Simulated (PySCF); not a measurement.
Gas-phase reaction: 2 GaH3 + 4 H + N2H2 ⇌ 2 GaH3.NH3

Energies from PySCF (xtb for GFN2), thermal terms from the rigid-rotor harmonic-oscillator model, ideal gas at 1 bar. † marks an energy on the PBE0/def2-TZVP geometry and frequencies; other levels use their own. CCSD(T) freezes the core. 6-31G* has spherical d functions here. Open shells (unrestricted): H (multiplicity 2); the rest are closed-shell singlets. GFN2 has no spin-polarisation term. B3LYP is the form with VWN-RPA correlation. Ga: all electrons, no relativistic terms. Adducts (GaH3.NH3) have no counterpoise correction, and HF, PBE, BLYP, B3LYP and PBE0 lack dispersion. GaH3, GaH3.NH3: computed as isolated molecules; such fragments, hydroxides, amides, oligomers or adducts are transient or little studied in the gas. CCSD(T) isn't extrapolated to the basis-set limit.

B3LYP/6-31G* gives ΔH°(298 K) = -1305 kJ.

Question: What do B3LYP/def2-TZVP†, GFN2-xTB, CCSD(T)/def2-TZVPP† give?

Answer: B3LYP/def2-TZVP†: -1305 kJ; GFN2-xTB: -1515 kJ; CCSD(T)/def2-TZVPP†: -1333 kJ. For scale, ΔH°(298 K) is -1305 kJ at this level, -1326 kJ at ωB97M-V/def2-TZVP†, and runs from -1515 to -1068 kJ over the 20 levels computed († marks an energy on the PBE0/def2-TZVP geometry).
